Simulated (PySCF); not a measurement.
C₃H₃BO₃.

```xyz
10

C     -0.6984     2.2477     0.0000
C     -0.3788     0.9585     0.0000
O     -1.2385    -0.1446     0.0000
B     -0.2170    -1.0850     0.0000
O     -0.3787    -2.4073     0.0000
C      0.8801     0.1271     0.0000
O      2.0476     0.3962     0.0000
H      0.1103     2.9800     0.0000
H     -1.7358     2.5872     0.0000
H      0.4503    -2.8964     0.0000
```
Charge 0, spin multiplicity 1.

Geometry: PBE0-D3(BJ)/def2-SVP. The structure was generated by enumeration, and PubChem lists no compound with its InChIKey, so it may never have been made. Other conformers were not sampled.

The numbers are results of PBE/pcSseg-1 (PySCF), not measurements. Non-relativistic, no solvent.

Computed absolute GIAO shielding of each atom: isotropic value and principal components (ppm):
```
atom  σ(iso)      σ11     σ22    σ33    span
----  ------  -------  ------  -----  ------
C1      96.2     25.2    92.9  170.6   145.4
C2       3.9    -84.5    29.6   66.7   151.2
O3      20.4   -159.3    -9.1  229.7   389.0
B4      63.2     39.4    72.1   78.2    38.8
O5     202.5    104.6   221.7  281.3   176.7
C6     -36.4   -107.0   -66.0   63.9   170.8
O7    -441.1  -1289.2  -374.0  339.8  1629.0
H8      26.4     25.2    26.1   27.9     2.6
H9      26.6     24.8    25.7   29.4     4.7
H10     26.8     21.4    23.8   35.3    13.9
```
